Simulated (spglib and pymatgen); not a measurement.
Simulated powder pattern, Cu Kα, λ = 1.54184 Å (kinematic, ideal powder, no thermal factors, no anomalous dispersion; the 14 strongest lines at most, above 1 %, up to 2θ = 90°):

| 2θ (°) | I/Imax (%) |
|---|---|
| 32.03 | 24 |
| 32.13 | 100 |
| 32.20 | 24 |
| 39.54 | 6.4 |
| 39.69 | 7.0 |
| 46.06 | 27 |
| 46.08 | 15 |
| 57.15 | 16 |
| 57.22 | 10 |
| 57.33 | 11 |
| 57.37 | 22 |
| 67.20 | 15 |
| 76.42 | 6.6 |
| 76.46 | 8.5 |

Question: Which structure gives this pattern?
(A) LaScO3, Pnma (No. 62), a = 5.8035 Å, b = 8.1023 Å, c = 5.6851 Å, α = β = γ = 90.00°
(B) La2Be2O5, C2/c (No. 15), a = 7.5948 Å, b = 7.3827 Å, c = 7.4579 Å, α = γ = 90.00°, β = 91.07°
(C) LaGaO3, Pm-3m (No. 221), a = b = c = 3.9135 Å, α = β = γ = 90.00°
(D) LaGaO3, Pnma (No. 62), a = 5.5887 Å, b = 7.8786 Å, c = 5.5592 Å, α = β = γ = 90.00°

Answer: D, LaGaO3, Pnma (No. 62), a = 5.5887 Å, b = 7.8786 Å, c = 5.5592 Å, α = β = γ = 90.00°

Other candidates: LaScO3, DFT-relaxed, Materials Project mp-31116; LaGaO3, DFT-relaxed, Materials Project mp-1097026; La2Be2O5, DFT-relaxed, Materials Project mp-28072.

Coordinates from mp-5837 of the Materials Project (computed, not measured). By spglib and pymatgen, symprec 0.01 Å.
